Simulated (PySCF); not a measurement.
Gas-phase reaction: 2 Al(CH₃)₃ ⇌ 2 AlH₃ + 3 C₂H₂ (acetylene) + 3 H₂

Computed with PySCF and rigid-rotor harmonic-oscillator thermochemistry at 1 bar. † marks an energy on the PBE0/def2-TZVP geometry and frequencies. CCSD(T) freezes the core. All species are closed-shell singlets. AlH₃: computed as isolated molecules; such fragments, hydroxides, amides, oligomers or adducts are transient or little studied in the gas. CCSD(T) isn't extrapolated to the basis-set limit.

PBE0/def2-SVP† gives ΔH°(298 K) = 1227 kJ.

Q: What do r2SCAN/def2-TZVP†, CCSD(T)/def2-SVP†, HF/def2-TZVP† give?

A: r2SCAN/def2-TZVP†: 1149 kJ; CCSD(T)/def2-SVP†: 1040 kJ; HF/def2-TZVP†: 965 kJ. For scale, ΔH°(298 K) is 1227 kJ at this level, 1104 kJ at ωB97M-V/def2-TZVP†, and runs from 946 to 1318 kJ over the 18 levels computed.
